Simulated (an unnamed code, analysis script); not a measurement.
# BaMn2As2: which texture of moments is lowest, part 2 of 2

Do the moments of BaMn2As2 prefer to cant? Several patterns are started on spinors.

unnamed code; PBEsol, PAW set soft_1 (files made for PBE).

So far, largest spin moment in the atom's sphere (μB): step 2 (the collinear state) 3.60.

### 4. Start: ferro

Level of this step: unnamed-code DFT on spinors from a typed pattern of moment directions; PBEsol, PAW set soft_1; PAW set soft_1 (unnamed code).

The parallel pattern comes first.

Contents of input.yaml:

```yaml
crystal:
  lattice:
    - [-4.263679509, 4.263679509, 0.0]
    - [4.263679509, 4.263679509, 0.0]
    - [2.1318397545, -2.1318397545, -6.6904855244]
  atoms:
    - { symbol: Ba, position: [0.0, 0.0, 0.0] }
    - { symbol: Ba, position: [0.5, 0.5, 0.0] }
    - { symbol: Mn, position: [0.0, 0.25, 0.5], spin: 3.6, spin_axis: [0.0, 0.0, 1.0] }
    - { symbol: Mn, position: [0.5, 0.75, 0.5], spin: 3.6, spin_axis: [0.0, 0.0, 1.0] }
    - { symbol: Mn, position: [0.5, 0.25, 0.5], spin: 3.6, spin_axis: [0.0, 0.0, 1.0] }
    - { symbol: Mn, position: [0.0, 0.75, 0.5], spin: 3.6, spin_axis: [0.0, 0.0, 1.0] }
    - { symbol: As, position: [0.36192328, 0.0, 0.72384656] }
    - { symbol: As, position: [0.86192328, 0.5, 0.72384656] }
    - { symbol: As, position: [0.63807672, 0.0, 0.27615344] }
    - { symbol: As, position: [0.13807672, 0.5, 0.27615344] }
kpoints:
  mp_grid: { grid: [7, 7, 7] }
hamiltonian:
  xc: pbesol
  pseudopotentials: { kind: paw, paw: { folder: soft_1 }, xc_functional: pbe }
scf:
  occupations: { method: fermi_dirac, width: 0.05 }
  max_iter: 120
  convergence: { dr2_threshold: 1.0e-08 }
  lower_state_search: "off"
basis:
  ecutwfc: 420.0
magnetization:
  noncollinear: true
```

The run is started by

```sh
$ dft run input.yaml --threads 2 --pin off --max-ram 5632MiB --backend cpu --events-out ev --progress --plain --runs-dir out
```

Numbers of over 12 decimals in the logs are rounded to 6 here.

Output:

```text
[...]
Crystal: 10 atoms, lattice volume = 243.252 Å³
Basis set: ecut = 420 eV, 4769 PW (Γ)
Bands: 168, of which v1, the nominal top of the filled ones, is band 140 counted from 1 (139 counted from 0)
Symmetry: 16 space group operations + 16 with time reversal
Moments: of one size on atoms that these operations exchange, one fixing the others by the rotation that the starting moments gave each, and all in one plane where the starting moments lie in one or along one axis (crystal.symmetry.detect: false holds none)
k-points: 64 of 343
[...]
Starting moments: Σ|m| = 14.4 μB on 4 of 10 sites
[...]
SCF iter   1: F=—  HF=-46459.281036 eV  |F-HF|=—  |Δ(HF+E_count)|=         —  Δρ=8.95e-2  dr2=2.52e1  dr2_m=4.64e-1  ethr=3.10e-3  |M|=1.26e1 ∫|m|=1.35e1 μB  |m|>n=0.0e0 m-floor=0.0e0 τ_xc=0.0e0  β_m=0.30  ⟨swp⟩=6.0  Hψ=38922  notcnv=0  defer=46
[...]
spin=Noncollinear: Kerker preconditioning applied to the charge; magnetization (m_x, m_y, m_z) channels mix plain (no charge-response kernel on spin).
SCF iter   2: F=—  HF=-46457.184076 eV  |F-HF|=—  |Δ(HF+E_count)|=    2.10e0  Δρ=3.06e-2  dr2=4.04e0  dr2_m=1.66e-1  ethr=3.10e-3  |M|=1.42e1 ∫|m|=1.50e1 μB  |m|>n=0.0e0 m-floor=0.0e0 τ_xc=0.0e0  β_m=1.00  ⟨swp⟩=3.0  Hψ=23224  notcnv=0  defer=440
[...]
SCF iter   6: F=—  HF=-46456.413161 eV  |F-HF|=—  |Δ(HF+E_count)|=   2.18e-2  Δρ=2.71e-3  dr2=2.15e-2  dr2_m=4.02e-4  ethr=1.12e-4  |M|=1.55e1 ∫|m|=1.62e1 μB  |m|>n=0.0e0 m-floor=0.0e0 τ_xc=0.0e0  β_m=0.30  ⟨swp⟩=2.6  Hψ=15304  notcnv=0  defer=483
[...]
spin-set hold released at iteration 6 (site moments contracting): the magnetisation degrees of freedom join the quasi-Newton model from the next iteration; the mixer history was flushed
SCF iter   7: F=—  HF=-46456.447776 eV  |F-HF|=—  |Δ(HF+E_count)|=   3.46e-2  Δρ=1.57e-3  dr2=4.84e-3  dr2_m=2.96e-4  ethr=1.54e-5  |M|=1.55e1 ∫|m|=1.62e1 μB  |m|>n=0.0e0 m-floor=0.0e0 τ_xc=0.0e0  β_m=0.53  ⟨swp⟩=2.0  Hψ=21400  notcnv=0  defer=551
[...]
SCF iter  16: F=-46456.492509 eV  HF=-46456.492509 eV  |F-HF|=1.53e-9  |Δ(HF+E_count)|=   1.53e-9  Δρ=7.14e-7  dr2=1.72e-9  dr2_m=2.19e-11  ethr=7.14e-12  |M|=1.56e1 ∫|m|=1.63e1 μB  |m|>n=0.0e0 m-floor=0.0e0 τ_xc=0.0e0  ⟨swp⟩=2.0  Hψ=20020  notcnv=0
SCF 1 converged in 16 iterations: F = -46456.492509 eV  dr2 = 1.72e-9
[...]
SCF converged after 16 iterations
Stability not checked: this state was not tested for a lower state beside it, because this non-collinear magnet's GGA is evaluated by the locally collinear projection, under which the energy is not smooth in the magnetisation (locally_collinear_gga; see scf.lower_state_search)
Magnetization: |M| = 15.5759 μB,  M = (+0.0000, +0.0000, +15.5759) μB
Absolute magnetization: 16.3424 μB (∫|m|, with the PAW one-centre terms)
Moment direction: held on its axis by an average over the rotations of spin about it
  site 0: m = (+0.0000, +0.0000, +0.0518) μB, |m| = 0.0518 μB  (R = 1.46 Å)
  site 1: m = (+0.0000, +0.0000, +0.0518) μB, |m| = 0.0518 μB  (R = 1.46 Å)
  site 2: m = (+0.0000, +0.0000, +3.6020) μB, |m| = 3.6020 μB  (R = 1.07 Å)
  site 3: m = (+0.0000, +0.0000, +3.6020) μB, |m| = 3.6020 μB  (R = 1.07 Å)
  site 4: m = (+0.0000, +0.0000, +3.6020) μB, |m| = 3.6020 μB  (R = 1.07 Å)
  site 5: m = (+0.0000, +0.0000, +3.6020) μB, |m| = 3.6020 μB  (R = 1.07 Å)
  site 6: m = (+0.0000, +0.0000, -0.0627) μB, |m| = 0.0627 μB  (R = 1.07 Å)
  site 7: m = (+0.0000, +0.0000, -0.0627) μB, |m| = 0.0627 μB  (R = 1.07 Å)
  site 8: m = (+0.0000, +0.0000, -0.0627) μB, |m| = 0.0627 μB  (R = 1.07 Å)
  site 9: m = (+0.0000, +0.0000, -0.0627) μB, |m| = 0.0627 μB  (R = 1.07 Å)
Free energy (F): -46456.492509 eV
[...]
Internal energy: -46456.416581 eV  (E = F + TS)
E sigma→0 (E₀):  -46456.454545 eV
Entropy (-TS):   -0.075929 eV (-7.593 meV/atom)
Fermi energy:    9.923075 eV
[...]
```

Elapsed: 7.5 min, on 2 threads of Arm Neoverse V2, shared host; peak memory 3.9 GiB.

It ends ferromagnetic; the largest site carries 3.60 μB.

Spin moment in the atom's sphere by atom:

| atom | x (μB) | y (μB) | z (μB) | size |
| --- | --- | --- | --- | --- |
| Ba1 | 0.00 | 0.00 | 0.05 | 0.05 |
| Ba2 | 0.00 | 0.00 | 0.05 | 0.05 |
| Mn3 | 0.00 | 0.00 | 3.60 | 3.60 |
| Mn4 | 0.00 | 0.00 | 3.60 | 3.60 |
| Mn5 | 0.00 | 0.00 | 3.60 | 3.60 |
| Mn6 | 0.00 | 0.00 | 3.60 | 3.60 |
| As7 | 0.00 | 0.00 | -0.06 | 0.06 |
| As8 | 0.00 | 0.00 | -0.06 | 0.06 |
| As9 | 0.00 | 0.00 | -0.06 | 0.06 |
| As10 | 0.00 | 0.00 | -0.06 | 0.06 |

### 5. Start: 90 degrees in a plane

A symmetric pattern; a run keeps it where it is stationary.

input.yaml, the sections that differ from step 4:

```yaml
crystal:
  lattice:
    - [-4.263679509, 4.263679509, 0.0]
    - [4.263679509, 4.263679509, 0.0]
    - [2.1318397545, -2.1318397545, -6.6904855244]
  atoms:
    - { symbol: Ba, position: [0.0, 0.0, 0.0] }
    - { symbol: Ba, position: [0.5, 0.5, 0.0] }
    - { symbol: Mn, position: [0.0, 0.25, 0.5], spin: 3.6, spin_axis: [1.0, 0.0, 0.0] }
    - { symbol: Mn, position: [0.5, 0.75, 0.5], spin: 3.6, spin_axis: [0.0, 1.0, 0.0] }
    - { symbol: Mn, position: [0.5, 0.25, 0.5], spin: 3.6, spin_axis: [-1.0, 0.0, 0.0] }
    - { symbol: Mn, position: [0.0, 0.75, 0.5], spin: 3.6, spin_axis: [0.0, -1.0, 0.0] }
    - { symbol: As, position: [0.36192328, 0.0, 0.72384656] }
    - { symbol: As, position: [0.86192328, 0.5, 0.72384656] }
    - { symbol: As, position: [0.63807672, 0.0, 0.27615344] }
    - { symbol: As, position: [0.13807672, 0.5, 0.27615344] }
output:
  write_density: true
  write_potential: true
  elf: true
  volumetric_format: npy
# kpoints, hamiltonian, scf, basis, magnetization: as in step 4
```

Output:

```text
[...]
Crystal: 10 atoms, lattice volume = 243.252 Å³
Basis set: ecut = 420 eV, 4769 PW (Γ)
Bands: 168, of which v1, the nominal top of the filled ones, is band 140 counted from 1 (139 counted from 0)
Symmetry: 16 space group operations + 16 with time reversal
[...]
k-points: 64 of 343
[...]
Starting moments: Σ|m| = 14.4 μB on 4 of 10 sites
[...]
k-point 0: bands = [... 136 lower, 9.6159, 9.6159, 9.8709, 9.8709, 10.1525, 10.1525, 10.4241, 10.4241, ... 24 higher]
  k-point 1: bands = [... 136 lower, 9.6219, 9.6219, 9.6898, 9.6898, 10.1736, 10.1736, 10.2668, 10.2668, ... 24 higher]
  k-point 2: bands = [... 136 lower, 9.6368, 9.6368, 9.6368, 9.6368, 10.0684, 10.0684, 10.3602, 10.3602, ... 24 higher]
  k-point 63: bands = [... 136 lower, 9.2256, 9.2256, 9.3034, 9.3034, 10.5269, 10.5269, 10.5710, 10.5710, ... 24 higher]
[key lines of the parts left out:]
SCF converged after 32 iterations
Magnetization: |M| = 0.0000 μB,  M = (-0.0000, +0.0000, -0.0000) μB
Free energy (F): -46457.988340 eV
Fermi energy:    9.986175 eV
```

Wall time 19 min (2 threads); peak memory 3.9 GiB; 38 min of CPU time.

It ends antiferromagnetic; the largest site carries 3.68 μB.

Spin moment in the atom's sphere by atom:

| atom | x (μB) | y (μB) | z (μB) | size |
| --- | --- | --- | --- | --- |
| Ba1 | 0.00 | 0.00 | 0.00 | 0.00 |
| Ba2 | 0.00 | 0.00 | 0.00 | 0.00 |
| Mn3 | 2.60 | 2.60 | 0.00 | 3.68 |
| Mn4 | 2.60 | 2.60 | 0.00 | 3.68 |
| Mn5 | -2.60 | -2.60 | 0.00 | 3.68 |
| Mn6 | -2.60 | -2.60 | 0.00 | 3.68 |
| As7 | 0.00 | 0.00 | 0.00 | 0.00 |
| As8 | 0.00 | 0.00 | 0.00 | 0.00 |
| As9 | 0.00 | 0.00 | 0.00 | 0.00 |
| As10 | 0.00 | 0.00 | 0.00 | 0.00 |

### 6. Start: random 2

Random directions favour no pattern, so the moments can find one that was not thought of.

input.yaml, the sections that differ from step 5:

```yaml
crystal:
  lattice:
    - [-4.263679509, 4.263679509, 0.0]
    - [4.263679509, 4.263679509, 0.0]
    - [2.1318397545, -2.1318397545, -6.6904855244]
  atoms:
    - { symbol: Ba, position: [0.0, 0.0, 0.0] }
    - { symbol: Ba, position: [0.5, 0.5, 0.0] }
    - { symbol: Mn, position: [0.0, 0.25, 0.5], spin: 3.6, spin_axis: [0.396176, -0.23336, 0.888025] }
    - { symbol: Mn, position: [0.5, 0.75, 0.5], spin: 3.6, spin_axis: [0.670726, 0.737181, 0.0818] }
    - { symbol: Mn, position: [0.5, 0.25, 0.5], spin: 3.6, spin_axis: [0.739689, -0.395823, 0.544229] }
    - { symbol: Mn, position: [0.0, 0.75, 0.5], spin: 3.6, spin_axis: [-0.368959, -0.313578, 0.87495] }
    - { symbol: As, position: [0.36192328, 0.0, 0.72384656] }
    - { symbol: As, position: [0.86192328, 0.5, 0.72384656] }
    - { symbol: As, position: [0.63807672, 0.0, 0.27615344] }
    - { symbol: As, position: [0.13807672, 0.5, 0.27615344] }
# kpoints, hamiltonian, scf, basis, magnetization: as in step 5
# output: removed
```

Output:

```text
[...]
Crystal: 10 atoms, lattice volume = 243.252 Å³
Basis set: ecut = 420 eV, 4769 PW (Γ)
Bands: 168, of which v1, the nominal top of the filled ones, is band 140 counted from 1 (139 counted from 0)
Symmetry: 4 space group operations
[...]
k-points: 91 of 343
[...]
Starting moments: Σ|m| = 14.4 μB on 4 of 10 sites
[...]
site 7: m = (+0.0000, +0.0000, +0.0000) μB, |m| = 0.0000 μB  (R = 1.07 Å)
  site 8: m = (+0.0000, +0.0000, +0.0000) μB, |m| = 0.0000 μB  (R = 1.07 Å)
  site 9: m = (+0.0000, +0.0000, +0.0000) μB, |m| = 0.0000 μB  (R = 1.07 Å)
Free energy (F): -46457.988340 eV
[...]
Internal energy: -46457.986188 eV  (E = F + TS)
E sigma→0 (E₀):  -46457.987264 eV
Entropy (-TS):   -0.002152 eV (-0.215 meV/atom)
Fermi energy:    9.986170 eV
[...]
[key lines of the parts left out:]
SCF converged after 52 iterations
Magnetization: |M| = 0.0002 μB,  M = (-0.0001, +0.0000, +0.0002) μB
```

Run time: 38 min. Hardware: 2 threads; peak memory 4.8 GiB.

It ends antiferromagnetic; the largest site carries 3.68 μB.

Spin moment in the atom's sphere by atom:

| atom | x (μB) | y (μB) | z (μB) | size |
| --- | --- | --- | --- | --- |
| Ba1 | 0.00 | 0.00 | 0.00 | 0.00 |
| Ba2 | 0.00 | 0.00 | 0.00 | 0.00 |
| Mn3 | 1.48 | 3.34 | 0.43 | 3.68 |
| Mn4 | 1.48 | 3.34 | 0.43 | 3.68 |
| Mn5 | -1.48 | -3.34 | -0.43 | 3.68 |
| Mn6 | -1.48 | -3.34 | -0.43 | 3.68 |
| As7 | 0.00 | 0.00 | 0.00 | 0.00 |
| As8 | 0.00 | 0.00 | 0.00 | 0.00 |
| As9 | 0.00 | 0.00 | 0.00 | 0.00 |
| As10 | 0.00 | 0.00 | 0.00 | 0.00 |

### 7. Start: tetrahedral

input.yaml, the sections that differ from step 6:

```yaml
crystal:
  lattice:
    - [-4.263679509, 4.263679509, 0.0]
    - [4.263679509, 4.263679509, 0.0]
    - [2.1318397545, -2.1318397545, -6.6904855244]
  atoms:
    - { symbol: Ba, position: [0.0, 0.0, 0.0] }
    - { symbol: Ba, position: [0.5, 0.5, 0.0] }
    - { symbol: Mn, position: [0.0, 0.25, 0.5], spin: 3.6, spin_axis: [0.57735, 0.57735, 0.57735] }
    - { symbol: Mn, position: [0.5, 0.75, 0.5], spin: 3.6, spin_axis: [0.57735, -0.57735, -0.57735] }
    - { symbol: Mn, position: [0.5, 0.25, 0.5], spin: 3.6, spin_axis: [-0.57735, 0.57735, -0.57735] }
    - { symbol: Mn, position: [0.0, 0.75, 0.5], spin: 3.6, spin_axis: [-0.57735, -0.57735, 0.57735] }
    - { symbol: As, position: [0.36192328, 0.0, 0.72384656] }
    - { symbol: As, position: [0.86192328, 0.5, 0.72384656] }
    - { symbol: As, position: [0.63807672, 0.0, 0.27615344] }
    - { symbol: As, position: [0.13807672, 0.5, 0.27615344] }
# kpoints, hamiltonian, scf, basis, magnetization: as in step 6
```

Output:

```text
[...]
Crystal: 10 atoms, lattice volume = 243.252 Å³
Basis set: ecut = 420 eV, 4769 PW (Γ)
Bands: 168, of which v1, the nominal top of the filled ones, is band 140 counted from 1 (139 counted from 0)
Symmetry: 16 space group operations
[...]
k-points: 64 of 343
[...]
Starting moments: Σ|m| = 14.4 μB on 4 of 10 sites
[...]
site 7: m = (+0.0000, +0.0000, -0.0000) μB, |m| = 0.0000 μB  (R = 1.07 Å)
  site 8: m = (-0.0000, +0.0000, +0.0000) μB, |m| = 0.0000 μB  (R = 1.07 Å)
  site 9: m = (-0.0000, -0.0000, -0.0000) μB, |m| = 0.0000 μB  (R = 1.07 Å)
Free energy (F): -46457.988340 eV
[...]
Internal energy: -46457.986188 eV  (E = F + TS)
E sigma→0 (E₀):  -46457.987264 eV
Entropy (-TS):   -0.002152 eV (-0.215 meV/atom)
Fermi energy:    9.986159 eV
[...]
[key lines of the parts left out:]
SCF converged after 40 iterations
Magnetization: |M| = 0.0000 μB,  M = (-0.0000, +0.0000, +0.0000) μB
```

The job ended after 21 min (2 threads; peak memory 3.9 GiB; 42 min of CPU time).

It ends antiferromagnetic; the largest site carries 3.68 μB.

Spin moment in the atom's sphere by atom:

| atom | x (μB) | y (μB) | z (μB) | size |
| --- | --- | --- | --- | --- |
| Ba1 | 0.00 | 0.00 | 0.00 | 0.00 |
| Ba2 | 0.00 | 0.00 | 0.00 | 0.00 |
| Mn3 | 3.68 | 0.00 | 0.00 | 3.68 |
| Mn4 | 3.68 | 0.00 | 0.00 | 3.68 |
| Mn5 | -3.68 | 0.00 | 0.00 | 3.68 |
| Mn6 | -3.68 | 0.00 | 0.00 | 3.68 |
| As7 | 0.00 | 0.00 | 0.00 | 0.00 |
| As8 | 0.00 | 0.00 | 0.00 | 0.00 |
| As9 | 0.00 | 0.00 | 0.00 | 0.00 |
| As10 | 0.00 | 0.00 | 0.00 | 0.00 |

### 8. Start: collinear +-+-

input.yaml, the sections that differ from step 7:

```yaml
crystal:
  lattice:
    - [-4.263679509, 4.263679509, 0.0]
    - [4.263679509, 4.263679509, 0.0]
    - [2.1318397545, -2.1318397545, -6.6904855244]
  atoms:
    - { symbol: Ba, position: [0.0, 0.0, 0.0] }
    - { symbol: Ba, position: [0.5, 0.5, 0.0] }
    - { symbol: Mn, position: [0.0, 0.25, 0.5], spin: 3.6, spin_axis: [0.0, 0.0, 1.0] }
    - { symbol: Mn, position: [0.5, 0.75, 0.5], spin: 3.6, spin_axis: [0.0, 0.0, -1.0] }
    - { symbol: Mn, position: [0.5, 0.25, 0.5], spin: 3.6, spin_axis: [0.0, 0.0, 1.0] }
    - { symbol: Mn, position: [0.0, 0.75, 0.5], spin: 3.6, spin_axis: [0.0, 0.0, -1.0] }
    - { symbol: As, position: [0.36192328, 0.0, 0.72384656] }
    - { symbol: As, position: [0.86192328, 0.5, 0.72384656] }
    - { symbol: As, position: [0.63807672, 0.0, 0.27615344] }
    - { symbol: As, position: [0.13807672, 0.5, 0.27615344] }
# kpoints, hamiltonian, scf, basis, magnetization: as in step 7
```

Output:

```text
[...]
Crystal: 10 atoms, lattice volume = 243.252 Å³
Basis set: ecut = 420 eV, 4769 PW (Γ)
Bands: 168, of which v1, the nominal top of the filled ones, is band 140 counted from 1 (139 counted from 0)
Symmetry: 16 space group operations + 16 with time reversal
[...]
k-points: 64 of 343
[...]
Starting moments: Σ|m| = 14.4 μB on 4 of 10 sites
[...]
site 7: m = (+0.0000, +0.0000, -0.0000) μB, |m| = 0.0000 μB  (R = 1.07 Å)
  site 8: m = (+0.0000, +0.0000, +0.0000) μB, |m| = 0.0000 μB  (R = 1.07 Å)
  site 9: m = (+0.0000, +0.0000, -0.0000) μB, |m| = 0.0000 μB  (R = 1.07 Å)
Free energy (F): -46457.468389 eV
[...]
Internal energy: -46457.452176 eV  (E = F + TS)
E sigma→0 (E₀):  -46457.460282 eV
Entropy (-TS):   -0.016213 eV (-1.621 meV/atom)
Fermi energy:    9.991435 eV
[...]
[key lines of the parts left out:]
SCF converged after 16 iterations
Magnetization: |M| = 0.0000 μB,  M = (+0.0000, +0.0000, +0.0000) μB
```

The job ended after 8 min (2 threads; peak memory 3.9 GiB; 16 min of CPU time).

It ends antiferromagnetic; the largest site carries 3.68 μB.

### 9. Start: random 1

input.yaml, the sections that differ from step 8:

```yaml
crystal:
  lattice:
    - [-4.263679509, 4.263679509, 0.0]
    - [4.263679509, 4.263679509, 0.0]
    - [2.1318397545, -2.1318397545, -6.6904855244]
  atoms:
    - { symbol: Ba, position: [0.0, 0.0, 0.0] }
    - { symbol: Ba, position: [0.5, 0.5, 0.0] }
    - { symbol: Mn, position: [0.0, 0.25, 0.5], spin: 3.6, spin_axis: [-0.058445, -0.770152, -0.635177] }
    - { symbol: Mn, position: [0.5, 0.75, 0.5], spin: 3.6, spin_axis: [0.765976, 0.55703, 0.320933] }
    - { symbol: Mn, position: [0.5, 0.25, 0.5], spin: 3.6, spin_axis: [-0.733071, 0.664013, -0.147289] }
    - { symbol: Mn, position: [0.0, 0.75, 0.5], spin: 3.6, spin_axis: [0.971557, 0.206594, -0.115738] }
    - { symbol: As, position: [0.36192328, 0.0, 0.72384656] }
    - { symbol: As, position: [0.86192328, 0.5, 0.72384656] }
    - { symbol: As, position: [0.63807672, 0.0, 0.27615344] }
    - { symbol: As, position: [0.13807672, 0.5, 0.27615344] }
# kpoints, hamiltonian, scf, basis, magnetization: as in step 8
```

Output:

```text
Engine: dft, aarch64-unknown-linux-gnu
Pseudopotentials: kind: paw
Pseudopotential: Ba, paw, valence charge 10, recommended cutoff 420 eV (normal), soft_1/Ba.paw
Pseudopotential: Mn, paw, valence charge 15, recommended cutoff 420 eV (normal), soft_1/Mn.paw
Pseudopotential: As, paw, valence charge 15, recommended cutoff 420 eV (normal), soft_1/As.paw
Functional definition: PBEsol
  exchange = pbesol_x
  correlation = pbesol_c
Crystal: 10 atoms, lattice volume = 243.252 Å³
Basis set: ecut = 420 eV, 4769 PW (Γ)
[...]
SCF iter  52: F=—  HF=-46457.988340 eV  |F-HF|=—  |Δ(HF+E_count)|=   7.56e-8  Δρ=7.00e-6  dr2=1.25e-7  dr2_m=4.96e-9  ethr=5.33e-11  |M|=2.98e-4 ∫|m|=1.64e1 μB  |m|>n=0.0e0 m-floor=0.0e0 τ_xc=2.5e-4 mc-row=0.0e0  β_m=0.86  ⟨swp⟩=3.0  Hψ=30430  notcnv=0  defer=680
SCF iter  53: F=—  HF=-46457.988340 eV  |F-HF|=—  |Δ(HF+E_count)|=   5.78e-9  Δρ=4.01e-6  dr2=4.59e-8  dr2_m=4.86e-9  ethr=5.33e-11  |M|=7.60e-4 ∫|m|=1.64e1 μB  |m|>n=0.0e0 m-floor=0.0e0 τ_xc=2.3e-4 mc-row=0.0e0  β_m=0.58  ⟨swp⟩=3.1  Hψ=30455  notcnv=0  defer=680
```

Elapsed: 43 min, on 2 threads; peak memory 4.8 GiB.

The run was cut off at the time left to it in the session, and no result is taken from it.

### 10. Ranking

The last two columns average e·e over the pairs of the two nearest shells of magnetic atoms: 1 is parallel, −1 opposed.

The states reached:

| start | final state | energy (meV/magnetic atom) | net moment (μB/cell) | mean moment (μB) | least moment (μB) | typed angles to the first (deg) | final angles to the first (deg) | triple product of the first three | mean cosine, nearest magnetic neighbours | second shell |
| --- | --- | --- | --- | --- | --- | --- | --- | --- | --- | --- |
| ferro | ferromagnetic | 374 | 15.58 | 3.602 | 3.602 | 0 0 0 | 0 0 0 | 0 | 1 | 1 |
| 90 degrees in a plane | antiferromagnetic | 0 | 0 | 3.676 | 3.676 | 90 180 90 | 0 180 180 | 0 | -1 | 1 |
| random 2 | antiferromagnetic | 0 | 2.00e-4 | 3.676 | 3.676 | 80 30 45 | 0 180 180 | 0 | -1 | 1 |
| tetrahedral | antiferromagnetic | 0 | 0 | 3.676 | 3.676 | 109 109 109 | 0 180 180 | 0 | -1 | 1 |
| collinear +-+- | antiferromagnetic | 130 | 0 | 3.682 | 3.682 | 180 0 180 | 180 0 180 | 0 | 0 | -1 |

### 11. Summary of results

```json
{
  "lowest state found": "antiferromagnetic",
  "mean cosine between nearest magnetic neighbours there": "-1.0",
  "net moment of the lowest state": "0 μB a cell",
  "mean moment in the lowest state": "3.68 μB"
}
```

The lowest state found is antiferromagnetic, reached from the start «90 degrees in a plane», 130 meV a magnetic atom under the next one (antiferromagnetic). 3 of the 5 converged starts end within 0.1 meV of the lowest. 3 starts left the typed angles, so their energies belong to the state reached. No result came from «random 1». Without spin–orbit coupling only the angles between moments count. Only the listed patterns were tried. The 6 spinor runs took 2.3 h of wall time, added up. Computed site moments are spin alone, inside a sphere; measured ones hold the orbital part and are lowered by fluctuations. Energies are free energies at a smearing of 0.05 eV, and with partly filled levels differences shift, at times strongly, as the smearing goes to zero. In doubt: the program's search for lower states was switched off, so a lower magnetic state than those reached may exist.

Calculation against experiment:

| quantity | measured | PBEsol, PAW set soft_1 (files made for PBE) |
| --- | --- | --- |
| moment (Mn) (μB) | 3.88 | 3.68 (-5.2 %) |

Measured values from arxiv:1512.07085 (2015).

**Verdict.** The moment is off by -5.2 %. No cell relaxation is part of this session.

[Logs and program files are shortened in this print: banners, set-up blocks, solver, clock and traceback lines can be left out without a mark of their own.]

[Logs are printed without paths, hosts, clocks, repeated set-up lines and the standing remarks that a program may print on its own settings, such as how far it seeks lower states.]

[Hosts, paths, dates, database ids (printed as entryN), source tags and the programs' standing remarks are cut or masked in the printed files.]
